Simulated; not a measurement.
**Ta2CCl2 MXene monolayer in a perpendicular field**

Aim: how the Ta2CCl2 MXene monolayer screens a field along its normal, and what the field does to its bands. A positive field points along +c.

Main program and level: unnamed code; plane-wave DFT, PBE-D3(BJ), built-in PAW.

## Step 1: The structure

The cell holds 5 atoms: 2 Cl, 2 Ta and 1 C. Cell: a = 3.226 Å, b = 3.226 Å, c = 43.029 Å, α = 90.0°, β = 90.0°, γ = 120.0°. Vacuum lies along c.

## Step 2: Relaxation

The starting cell is a guess, so the in-plane lattice and the atoms are relaxed first, with the slab cut off from its images along the normal.

The input, input.yaml:

```yaml
crystal:
  lattice:
    - [3.22608, 0.0, 0.0]
    - [-1.61304, 2.7938672346, 0.0]
    - [0.0, 0.0, 43.0291262556]
  atoms:
    - { symbol: Cl, position: [0.3333333333, 0.6666666667, 0.4299413353] }
    - { symbol: Ta, position: [0.6666666667, 0.3333333333, 0.4704171261] }
    - { symbol: C, position: [0.0, 0.0, 0.5] }
    - { symbol: Ta, position: [0.3333333333, 0.6666666667, 0.5295828739] }
    - { symbol: Cl, position: [0.6666666667, 0.3333333333, 0.5700586647] }
  periodic: [true, true, false]
kpoints:
  mp_grid: { grid: [12, 12, 1] }
hamiltonian:
  xc: pbe
  dispersion: d3bj
scf:
  occupations: { method: fermi_dirac, width: 0.05 }
  convergence: { dr2_threshold: 1.0e-09 }
relax:
  f_tol: 0.004
  max_steps: 90
  cell: {}
output:
  write_potential: true
  write_density: true
  volumetric_format: npy
```

Run with:

```bash
$ dft run input.yaml --threads 2 --pin off --max-ram 3072MiB --backend cpu --events-out ev --progress --plain --runs-dir out
```

Numbers of over 12 decimals in the logs are rounded to 6 here.

Output:

```text
Warning: relax.cell: scf.convergence.dr2_threshold = 1e-9 eV is looser than the 1.94603346722e-10 eV advised for a relaxation that steers and ends on the stress (1e-10 eV for each atom of the cell: 5, times the square of relax.cell.stress_2d_tol = 0.05 N/m over 16.0 Å (the atoms' height at the walk's start and 5 Å past either face), 3.119e-2 GPa, over a crystal's default 0.05). What an SCF threshold leaves in a stress goes as its square root, and in the free energy as the threshold itself, and one threshold admits the most on a small cell: [figures from the program's tests cut] Set scf.convergence.dr2_threshold to 1.94603346722e-10 eV or tighter. [rest of the remark cut]
Engine: dft, x86_64-unknown-linux-gnu
Pseudopotentials: kind: paw
Pseudopotential: Cl, paw, valence charge 7, recommended cutoff 420 eV (normal), Cl.paw
Pseudopotential: Ta, paw, valence charge 13, recommended cutoff 420 eV (normal), Ta.paw
Pseudopotential: C, paw, valence charge 4, recommended cutoff 420 eV (normal), C.paw
Functional definition: PBE
  parameter kappa = 0.804
  parameter beta = 0.066725
  exchange = pbe_x(kappa = kappa, mu = beta*pi^2/3)
  correlation = pbe_c(beta = beta)
Crystal: 5 atoms, lattice volume = 387.832 Å³
Basis set: ecut = 420 eV, 7715 PW (Γ), exchange–correlation on 48×48×576 points (8 copies of the dense FFT grid, shifted against one another)
Bands: 27, of which v1, the nominal top of the filled ones, is band 22 counted from 1 (21 counted from 0)
Symmetry: 12 space group operations
Space group: P-3m1 (ITA 164), of the structure as read, at distance tolerance 7.3e-5 Å
k-points: 19 of 144
Non-local potential: Cl, projectors of the file, l = 0: 2, l = 1: 2, l = 2: 2
Non-local potential: Ta, projectors of the file, l = 0: 3, l = 1: 2, l = 2: 2, l = 3: 1
Non-local potential: C, projectors of the file, l = 0: 2, l = 1: 2, l = 2: 1
PAW form: soft (Blöchl's): semilocal exchange-correlation on the pseudo side does not see the compensation charge
PAW one-centre angular grid: Cl, 110 points (default); XC on 64 Gauss nodes
PAW one-centre angular grid: Ta, 590 points (default); XC on 64 Gauss nodes
PAW one-centre angular grid: C, 110 points (default); XC on 64 Gauss nodes
Initial density: superposition of atomic densities (neutral atoms: chi_scale 0, normalization atom), corrected by the library's trained network
Initial wavefunctions: pseudopotential atomic-orbital guess
Functional: x = pbe(κ = 0.804, μ = 0.219515), c = pbe(β = 0.066725)
SCF iter   1: F=—  HF=-22279.736052 eV  |F-HF|=—  |Δ(HF+E_count)|=         —  Δρ=3.82e-3  dr2=5.07e-1  ethr=1.77e-3  ⟨swp⟩=14.4  Hψ=4004  notcnv=0
preconditioner: auto → LDOS  [metal: Δε(μ)=0.015 eV  Ē_g=9.067 eV  σ=0.050 eV  W_gap=0.08  n_scr=24 (ndim 8)  ℏωp=10.0 eV  f_vac=0.774  D(μ)=3.09/eV (n_scr^D=16)  β→1.0]
SCF iter   2: F=—  HF=-22279.659343 eV  |F-HF|=—  |Δ(HF+E_count)|=   7.67e-2  Δρ=1.86e-3  dr2=1.57e-2  ethr=1.15e-3  ⟨swp⟩=3.8  Hψ=994  notcnv=0  defer=1
SCF iter   3: F=—  HF=-22279.658845 eV  |F-HF|=—  |Δ(HF+E_count)|=   4.98e-4  Δρ=8.28e-4  dr2=5.88e-3  ethr=3.57e-5  ⟨swp⟩=3.9  Hψ=1454  notcnv=0  defer=1
SCF iter   4: F=—  HF=-22279.658293 eV  |F-HF|=—  |Δ(HF+E_count)|=   5.52e-4  Δρ=3.03e-4  dr2=5.87e-4  ethr=1.34e-5  ⟨swp⟩=2.8  Hψ=915  notcnv=0  defer=1
SCF iter   5: F=—  HF=-22279.658140 eV  |F-HF|=—  |Δ(HF+E_count)|=   1.53e-4  Δρ=6.55e-5  dr2=2.19e-5  ethr=1.33e-6  ⟨swp⟩=3.8  Hψ=1185  notcnv=0  defer=1
SCF iter   6: F=—  HF=-22279.658182 eV  |F-HF|=—  |Δ(HF+E_count)|=   4.17e-5  Δρ=1.83e-5  dr2=1.09e-6  ethr=4.97e-8  ⟨swp⟩=3.1  Hψ=1113  notcnv=0  defer=1
SCF iter   7: F=—  HF=-22279.658176 eV  |F-HF|=—  |Δ(HF+E_count)|=   5.98e-6  Δρ=3.51e-6  dr2=5.24e-8  ethr=2.47e-9  ⟨swp⟩=3.7  Hψ=1290  notcnv=0  defer=1
SCF iter   8: F=—  HF=-22279.658176 eV  |F-HF|=—  |Δ(HF+E_count)|=   4.58e-8  Δρ=8.77e-7  dr2=2.37e-9  ethr=1.19e-10  ⟨swp⟩=3.4  Hψ=1252  notcnv=0  defer=1
SCF iter   9: F=-22279.658176 eV  HF=-22279.658176 eV  |F-HF|=7.46e-9  |Δ(HF+E_count)|=   2.61e-8  Δρ=2.90e-7  dr2=2.69e-10  ethr=2.27e-12  ⟨swp⟩=13.5  Hψ=4863  notcnv=0
SCF 1 converged in 9 iterations: F = -22279.658176 eV  dr2 = 2.69e-10
  greatest PAW one-centre occupation: 0.999 electrons in one spin orbital (limit 2), on the Ta atom at site 3 (counted from 0), in its partial waves of l = 0
relax step   1: F+E_penalty+E_count = -22279.65817620 eV  Δ(F+E_penalty+E_count) = +0.000e0 eV  max|allowed force component| = 3.960e0 eV/Å  Δτ_max = 0.0000 Å  P = -3.425 N/m  Ω = 387.832 Å³  fix = [c, alpha, beta]  reactions: c -0.000 N/m  (9 SCF iters, accepted)
Crystal: 5 atoms, lattice volume = 386.804 Å³
Basis set: ecut = 420 eV, 7703 PW (Γ), exchange–correlation on 48×48×576 points (8 copies of the dense FFT grid, shifted against one another)
Initial density: handed on by an earlier stage of this run
Initial wavefunctions: those handed on with the density
iter 1 solved again at ethr=9.62e-4 eV; its pass at ethr=3.10e-3 eV (dr2=4.23e-1 eV) is discarded
SCF iter   1: F=—  HF=-22280.523814 eV  |F-HF|=—  |Δ(HF+E_count)|=         —  Δρ=9.63e-3  dr2=4.21e-1  ethr=9.62e-4  ⟨swp⟩=1.9  Hψ=4954  notcnv=0
preconditioner: auto → LDOS  [insulator: Δε(μ)=0.307 eV  Ē_g=9.431 eV  σ=0.050 eV  W_gap=0.66  n_scr=26 (ndim 8)  ℏωp=10.0 eV  f_vac=0.779  D(μ)=1.20/eV (n_scr^D=10)  ε∞_Penn≈2.1  β→1.0]
SCF iter   2: F=—  HF=-22280.562628 eV  |F-HF|=—  |Δ(HF+E_count)|=   3.88e-2  Δρ=8.91e-3  dr2=5.32e-1  ethr=9.58e-4  ⟨swp⟩=4.9  Hψ=1408  notcnv=0
SCF iter   3: F=—  HF=-22280.423215 eV  |F-HF|=—  |Δ(HF+E_count)|=   1.39e-1  Δρ=1.35e-3  dr2=6.69e-3  ethr=9.58e-4  ⟨swp⟩=3.9  Hψ=1318  notcnv=0  defer=2
SCF iter   4: F=—  HF=-22280.425857 eV  |F-HF|=—  |Δ(HF+E_count)|=   2.64e-3  Δρ=5.40e-4  dr2=1.26e-3  ethr=1.52e-5  ⟨swp⟩=3.2  Hψ=1252  notcnv=0  defer=2
SCF iter   5: F=—  HF=-22280.425444 eV  |F-HF|=—  |Δ(HF+E_count)|=   4.13e-4  Δρ=1.92e-4  dr2=1.08e-4  ethr=2.87e-6  ⟨swp⟩=2.5  Hψ=963  notcnv=0  defer=2
SCF iter   6: F=—  HF=-22280.425486 eV  |F-HF|=—  |Δ(HF+E_count)|=   4.21e-5  Δρ=9.00e-5  dr2=4.82e-5  ethr=2.45e-7  ⟨swp⟩=4.2  Hψ=1320  notcnv=0  defer=2
SCF iter   7: F=—  HF=-22280.425499 eV  |F-HF|=—  |Δ(HF+E_count)|=   1.29e-5  Δρ=2.87e-5  dr2=2.69e-6  ethr=1.10e-7  ⟨swp⟩=3.2  Hψ=975  notcnv=0  defer=2
SCF iter   8: F=—  HF=-22280.425494 eV  |F-HF|=—  |Δ(HF+E_count)|=   5.09e-6  Δρ=6.73e-6  dr2=1.30e-7  ethr=6.10e-9  ⟨swp⟩=3.4  Hψ=1252  notcnv=0  defer=2
SCF iter   9: F=—  HF=-22280.425494 eV  |F-HF|=—  |Δ(HF+E_count)|=   1.94e-7  Δρ=1.58e-6  dr2=5.15e-9  ethr=2.95e-10  ⟨swp⟩=3.6  Hψ=1238  notcnv=0  defer=2
[...]
iter 1 solved again at ethr=1.22e-4 eV; its pass at ethr=3.10e-3 eV (dr2=5.35e-2 eV) is discarded
SCF iter   1: F=—  HF=-22280.537859 eV  |F-HF|=—  |Δ(HF+E_count)|=         —  Δρ=3.30e-3  dr2=5.68e-2  ethr=1.22e-4  ⟨swp⟩=3.4  Hψ=5074  notcnv=0
preconditioner: auto → LDOS  [insulator: Δε(μ)=0.301 eV  Ē_g=9.333 eV  σ=0.050 eV  W_gap=0.67  n_scr=24 (ndim 8)  ℏωp=9.8 eV  f_vac=0.785  D(μ)=1.27/eV (n_scr^D=10)  ε∞_Penn≈2.1  β→1.0]
SCF iter   2: F=—  HF=-22280.539149 eV  |F-HF|=—  |Δ(HF+E_count)|=   1.29e-3  Δρ=3.05e-3  dr2=5.61e-2  ethr=1.22e-4  ⟨swp⟩=4.4  Hψ=1184  notcnv=0
SCF iter   3: F=—  HF=-22280.524902 eV  |F-HF|=—  |Δ(HF+E_count)|=   1.42e-2  Δρ=3.97e-4  dr2=8.40e-4  ethr=1.22e-4  ⟨swp⟩=3.2  Hψ=1067  notcnv=0
SCF iter   4: F=—  HF=-22280.524772 eV  |F-HF|=—  |Δ(HF+E_count)|=   1.30e-4  Δρ=6.97e-5  dr2=1.14e-5  ethr=1.91e-6  ⟨swp⟩=3.5  Hψ=1303  notcnv=0
SCF iter   5: F=—  HF=-22280.524783 eV  |F-HF|=—  |Δ(HF+E_count)|=   1.12e-5  Δρ=2.50e-5  dr2=3.07e-6  ethr=2.58e-8  ⟨swp⟩=3.7  Hψ=1296  notcnv=0
SCF iter   6: F=—  HF=-22280.524773 eV  |F-HF|=—  |Δ(HF+E_count)|=   1.00e-5  Δρ=7.16e-6  dr2=1.95e-7  ethr=6.98e-9  ⟨swp⟩=3.5  Hψ=1137  notcnv=0
SCF iter   7: F=—  HF=-22280.524774 eV  |F-HF|=—  |Δ(HF+E_count)|=   5.35e-7  Δρ=2.04e-6  dr2=1.02e-8  ethr=4.44e-10  ⟨swp⟩=3.1  Hψ=1115  notcnv=0
SCF iter   8: F=—  HF=-22280.524774 eV  |F-HF|=—  |Δ(HF+E_count)|=   1.05e-7  Δρ=6.18e-7  dr2=1.14e-9  ethr=2.27e-12  ⟨swp⟩=14.4  Hψ=5084  notcnv=0
SCF iter   9: F=-22280.524774 eV  HF=-22280.524774 eV  |F-HF|=2.14e-9  |Δ(HF+E_count)|=   1.89e-8  Δρ=2.15e-7  dr2=1.92e-10  ethr=2.27e-12  ⟨swp⟩=12.3  Hψ=4287  notcnv=0
SCF 3 converged in 9 iterations: F = -22280.524774 eV  dr2 = 1.92e-10
relax step   3: F+E_penalty+E_count = -22280.52477390 eV  Δ(F+E_penalty+E_count) = -9.928e-2 eV  max|allowed force component| = 7.103e-2 eV/Å  Δτ_max = 0.1027 Å  P = -0.115 N/m  Ω = 403.406 Å³  energy of the carried Pulay correction = -1.885e-3 eV  fix = [c, alpha, beta]  reactions: c -0.000 N/m  (9 SCF iters, accepted)
[...]
relax step   4: F+E_penalty+E_count = -22280.52567719 eV  Δ(F+E_penalty+E_count) = -9.033e-4 eV  max|allowed force component| = 4.958e-2 eV/Å  Δτ_max = 0.0138 Å  P = -0.049 N/m  Ω = 402.065 Å³  energy of the carried Pulay correction = -1.726e-3 eV  fix = [c, alpha, beta]  reactions: c -0.000 N/m  (7 SCF iters, accepted)
[...]
relax step   5: F+E_penalty+E_count = -22280.52573601 eV  Δ(F+E_penalty+E_count) = -5.882e-5 eV  max|allowed force component| = 4.862e-3 eV/Å  Δτ_max = 0.0020 Å  P = -0.000 N/m  Ω = 402.264 Å³  energy of the carried Pulay correction = -1.750e-3 eV  fix = [c, alpha, beta]  reactions: c -0.000 N/m  (6 SCF iters, accepted)
[...]
relax step   6: F+E_penalty+E_count = -22280.52573855 eV  Δ(F+E_penalty+E_count) = -2.542e-6 eV  max|allowed force component| = 2.954e-5 eV/Å  Δτ_max = 0.0001 Å  P = -0.000 N/m  Ω = 402.249 Å³  energy of the carried Pulay correction = -1.748e-3 eV  fix = [c, alpha, beta]  reactions: c -0.000 N/m  (4 SCF iters, accepted)
Initial wavefunctions: pseudopotential atomic-orbital guess (no wavefunctions were taken with the density)
iter 1 solved again at ethr=7.36e-8 eV; its pass at ethr=3.10e-3 eV (dr2=3.24e-5 eV) is discarded
SCF iter   1: F=—  HF=-22280.526091 eV  |F-HF|=—  |Δ(HF+E_count)|=         —  Δρ=1.00e-4  dr2=2.30e-6  ethr=7.36e-8  ⟨swp⟩=7.1  Hψ=6868  notcnv=0
SCF iter   2: F=—  HF=-22280.528001 eV  |F-HF|=—  |Δ(HF+E_count)|=   1.91e-3  Δρ=1.41e-5  dr2=1.04e-6  ethr=5.22e-9  ⟨swp⟩=4.4  Hψ=1418  notcnv=0
SCF iter   3: F=—  HF=-22280.527990 eV  |F-HF|=—  |Δ(HF+E_count)|=   1.10e-5  Δρ=7.35e-6  dr2=2.87e-7  ethr=2.35e-9  ⟨swp⟩=2.9  Hψ=847  notcnv=0
SCF iter   4: F=—  HF=-22280.527998 eV  |F-HF|=—  |Δ(HF+E_count)|=   8.69e-6  Δρ=2.30e-6  dr2=2.66e-8  ethr=6.52e-10  ⟨swp⟩=2.8  Hψ=940  notcnv=0
SCF iter   5: F=—  HF=-22280.528000 eV  |F-HF|=—  |Δ(HF+E_count)|=   1.88e-6  Δρ=5.21e-7  dr2=1.40e-9  ethr=6.05e-11  ⟨swp⟩=3.1  Hψ=996  notcnv=0
SCF iter   6: F=-22280.528000 eV  HF=-22280.528000 eV  |F-HF|=5.92e-9  |Δ(HF+E_count)|=   2.12e-7  Δρ=9.40e-8  dr2=3.90e-11  ethr=2.27e-12  ⟨swp⟩=17.7  Hψ=5090  notcnv=0
SCF 7 converged in 6 iterations: F = -22280.528000 eV  dr2 = 3.90e-11
relax step   7: F+E_penalty+E_count = -22280.52800041 eV  Δ(F+E_penalty+E_count) = -2.262e-3 eV  max|allowed force component| = 2.960e-4 eV/Å  Δτ_max = 0.0000 Å  P = +0.041 N/m  Ω = 402.249 Å³  fix = [c, alpha, beta]  reactions: c +0.000 N/m  stress off target by 4.08e-2 N/m on what of the cell is left free  SCF on the basis re-selected at this cell (its energy is not comparable with the rows above)  (6 SCF iters)
basis re-selected at this cell: Δ(F+E_penalty+E_count) = -2.262e-3 eV, ΔP = +0.041 N/m vs the last step (what re-selecting the basis moved, of the pressure what is left beyond the Pulay correction that the steps carried, after the strain that the cell walked since its last selection, with what the two solves' SCF thresholds leave and, on support functions, any second-order correction that the steps lacked; it is no m [...]
SCF converged after 6 iterations
Free energy (F): -22280.528000 eV
Harris-Foulkes:  -22280.528000 eV  (|F-HF|=5.92e-9)
Internal energy: -22280.518158 eV  (E = F + TS)
E sigma→0 (E₀):  -22280.523079 eV
Entropy (-TS):   -0.009842 eV (-1.968 meV/atom)
Fermi energy:    -3.598009 eV
--- Per-component energies (eV) ---
  E_band       = -1074.424240
  E_kinetic    = 1149.655480
  E_local      = -162611.391147  (includes V_loc(G=0)·N_el)
  E_nonlocal   = 113.655371
  E_hartree    = 80608.180822
  E_xc         = -701.757981
  E_vxc        = -715.230107  (∫ρ·V_xc dr)
  E_paw        = -18211.712688  (= ΣΔE_a)
  E_vpaw       = -227.475527  (= ΣTr[D̂ρ^β])
  E_aug_tail   = 0.000466  (compensation charges beyond the density's cutoff)
  E_ewald      = 77374.405146
  E_disp       = -1.553628  (pairwise vdW)
  E_smearing   = -0.009842  (= −TS)
  E_closure    = 0.000000  (closes the sum)
  Σ components = -22280.528000   (vs F -22280.528000, Δ=0.00e0)
--- Forces (eV/Å), atoms counted from 1 ---
  atom   1  Cl     0.00000000     0.00000000     0.00020781
  atom   2  Ta    -0.00000000    -0.00000000     0.00029600
  atom   3  C     -0.00000000     0.00000000     0.00000000
  atom   4  Ta     0.00000000     0.00000000    -0.00029600
  atom   5  Cl    -0.00000000    -0.00000000    -0.00020781
  max |Σ_I F_I| component: 4.63e-17 eV/Å
--- 2D stress c σ (N/m, compression-positive) ---
        0.040800       0.000000      -0.000000
        0.000000       0.040800       0.000000
       -0.000000       0.000000       0.000000
  P = ½ c Tr σ = 0.0408 N/m
--- Band table (eV; the first three rows and the last of 19) ---
  k-point 0: bands = [... 18 lower, -7.3211, -7.3211, -5.4235, -5.4235, -4.0681, -2.4862, -2.4862, -2.4197, ... 1 higher]
  k-point 1: bands = [... 18 lower, -7.7805, -7.4731, -5.5669, -5.2369, -4.0424, -2.7899, -2.4664, -1.9647, ... 1 higher]
  k-point 2: bands = [... 18 lower, -8.3245, -7.7591, -6.0334, -4.7742, -3.9837, -3.0037, -2.3730, -1.8679, ... 1 higher]
  k-point 18: bands = [... 18 lower, -9.2450, -8.2137, -4.6508, -4.3181, -4.3181, -1.8787, -1.4582, -1.4582, ... 1 higher]
  the weakly bound empty levels are not read free of the cell's end (no_gap_told)
--- Relaxed structure (6 steps of the walk, 6 accepted, 1 SCFs on fresh bases) ---
  F+E_penalty+E_count = -22280.52800041 eV   max|allowed force component| = 2.960e-4 eV/Å   (the final SCF, on the basis selected at the relaxed cell)
  cell:  # Å, volume = 402.2485 Å³
    - [3.285494, 0.0, 0]
    - [-1.642747, 2.845321, 0]
    - [0, 0, 43.0291262556]
  atoms:
    - { symbol: Cl, position: [0.333333, 0.666667, 0.432922] }
    - { symbol: Ta, position: [0.666667, 0.333333, 0.475046] }
    - { symbol: C, position: [0, 0, 0.5] }
    - { symbol: Ta, position: [0.333333, 0.666667, 0.524954] }
    - { symbol: Cl, position: [0.666667, 0.333333, 0.567078] }
```

Run time: 17 s. Hardware: 2 threads of AMD EPYC 9R45, shared host; peak memory 0.74 GiB; 32 s of CPU time.

Relaxation path:

| step | energy less that of the first step (eV) | largest force component (eV/Å) | volume (Å³) |
| --- | --- | --- | --- |
| 1 | 0.0000 | 3.9603 | 387.83 |
| 2 | -0.7673 | 1.2110 | 386.80 |
| 3 | -0.8666 | 0.0710 | 403.41 |
| 4 | -0.8675 | 0.0496 | 402.06 |
| 5 | -0.8676 | 0.0049 | 402.26 |
| 6 | -0.8676 | 0.0000 | 402.25 |
| 7* | -0.8698 | 0.0003 | 402.25 |

Relaxation steps marked * repeat the geometry before them on a plane-wave basis chosen anew for their cell, so energy and pressure can jump there.

Forces are held to the 12 operations that the run works with; a distortion that breaks them can't arise in this run.

| cell as run | before | after | change |
| --- | --- | --- | --- |
| a (Å) | 3.226 | 3.285 | +1.8 % |
| b (Å) | 3.226 | 3.285 | +1.8 % |

The atoms that moved most (Å, along periodic axes as changes of fractional coordinates times the final cell, across vacuum about the mean position):

| atom | dx | dy | dz | length |
| --- | --- | --- | --- | --- |
| Ta2 | 0.000 | 0.000 | 0.199 | 0.199 |
| Ta4 | 0.000 | 0.000 | -0.199 | 0.199 |
| Cl1 | 0.000 | 0.000 | 0.128 | 0.128 |
| Cl5 | 0.000 | 0.000 | -0.128 | 0.128 |

The relaxed structure:

```cif
data_structure
_symmetry_space_group_name_H-M 'P 1'
_symmetry_Int_Tables_number 1
_cell_length_a 3.2855
_cell_length_b 3.2855
_cell_length_c 43.0291
_cell_angle_alpha 90.000
_cell_angle_beta 90.000
_cell_angle_gamma 120.000
_cell_volume 402.25
loop_
_atom_site_label
_atom_site_type_symbol
_atom_site_fract_x
_atom_site_fract_y
_atom_site_fract_z
_atom_site_occupancy
Cl1 Cl 0.33333 0.66667 0.43292 1
Ta2 Ta 0.66667 0.33333 0.47505 1
C3 C 0.00000 0.00000 0.50000 1
Ta4 Ta 0.33333 0.66667 0.52495 1
Cl5 Cl 0.66667 0.33333 0.56708 1
```

Numbers from this step:

```yaml
energy_at_zero_smearing: -22280.5231 eV
```

The lattice constant a goes from 3.226 to 3.285 Å.

(Part 1 of 2 ends here.)

[Logs are printed without paths, hosts, clocks, repeated set-up lines and the standing remarks that a program may print on its own settings, such as how far it seeks lower states.]

[Hosts, paths, dates, database ids (printed as entryN), source tags and the programs' standing remarks are cut or masked in the printed files.]

[Maps of the electrostatic potential energy from the program leave out the sawtooth potential of an applied field or a dipole correction, so their vacuum need not be flat; planar profiles and work functions include it.]
